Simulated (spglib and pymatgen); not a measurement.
**MnFe₄SiB₂ in I4/mcm**

Space group I4/mcm (No. 140); a = 5.5305 Å, b = 5.5305 Å, c = 10.2775 Å, α = 90.00°, β = 90.00°, γ = 90.00°

```json
[
 {"atom": "Mn", "site": "4c", "symmetry": "4/m..", "x": "0.0000", "y": "0.0000", "z": "0.0000"},
 {"atom": "Fe", "site": "16l", "symmetry": "..m", "x": "0.3313", "y": "0.1687", "z": "0.1361"},
 {"atom": "Si", "site": "4a", "symmetry": "422", "x": "0.0000", "y": "0.0000", "z": "0.2500"},
 {"atom": "B", "site": "8h", "symmetry": "m.2m", "x": "0.1192", "y": "0.3808", "z": "0.0000"}
]
```

Problem. Expand the sites to the full conventional cell.

Solution. 32 atoms, in fractional coordinates:

```json
[
 {"atom": "Mn", "x": "0.0000", "y": "0.0000", "z": "0.0000"},
 {"atom": "Mn", "x": "0.0000", "y": "0.0000", "z": "0.5000"},
 {"atom": "Mn", "x": "0.5000", "y": "0.5000", "z": "0.0000"},
 {"atom": "Mn", "x": "0.5000", "y": "0.5000", "z": "0.5000"},
 {"atom": "Fe", "x": "0.1687", "y": "0.3313", "z": "0.3639"},
 {"atom": "Fe", "x": "0.1687", "y": "0.3313", "z": "0.6361"},
 {"atom": "Fe", "x": "0.1687", "y": "0.6687", "z": "0.1361"},
 {"atom": "Fe", "x": "0.1687", "y": "0.6687", "z": "0.8639"},
 {"atom": "Fe", "x": "0.3313", "y": "0.1687", "z": "0.1361"},
 {"atom": "Fe", "x": "0.3313", "y": "0.1687", "z": "0.8639"},
 {"atom": "Fe", "x": "0.3313", "y": "0.8313", "z": "0.3639"},
 {"atom": "Fe", "x": "0.3313", "y": "0.8313", "z": "0.6361"},
 {"atom": "Fe", "x": "0.6687", "y": "0.1687", "z": "0.3639"},
 {"atom": "Fe", "x": "0.6687", "y": "0.1687", "z": "0.6361"},
 {"atom": "Fe", "x": "0.6687", "y": "0.8313", "z": "0.1361"},
 {"atom": "Fe", "x": "0.6687", "y": "0.8313", "z": "0.8639"},
 {"atom": "Fe", "x": "0.8313", "y": "0.3313", "z": "0.1361"},
 {"atom": "Fe", "x": "0.8313", "y": "0.3313", "z": "0.8639"},
 {"atom": "Fe", "x": "0.8313", "y": "0.6687", "z": "0.3639"},
 {"atom": "Fe", "x": "0.8313", "y": "0.6687", "z": "0.6361"},
 {"atom": "Si", "x": "0.0000", "y": "0.0000", "z": "0.2500"},
 {"atom": "Si", "x": "0.0000", "y": "0.0000", "z": "0.7500"},
 {"atom": "Si", "x": "0.5000", "y": "0.5000", "z": "0.2500"},
 {"atom": "Si", "x": "0.5000", "y": "0.5000", "z": "0.7500"},
 {"atom": "B", "x": "0.1192", "y": "0.3808", "z": "0.0000"},
 {"atom": "B", "x": "0.1192", "y": "0.6192", "z": "0.5000"},
 {"atom": "B", "x": "0.3808", "y": "0.1192", "z": "0.5000"},
 {"atom": "B", "x": "0.3808", "y": "0.8808", "z": "0.0000"},
 {"atom": "B", "x": "0.6192", "y": "0.1192", "z": "0.0000"},
 {"atom": "B", "x": "0.6192", "y": "0.8808", "z": "0.5000"},
 {"atom": "B", "x": "0.8808", "y": "0.3808", "z": "0.5000"},
 {"atom": "B", "x": "0.8808", "y": "0.6192", "z": "0.0000"}
]
```

Structure: Materials Project mp-1105397, relaxed with DFT. Worked out with spglib and pymatgen to 0.01 Å.
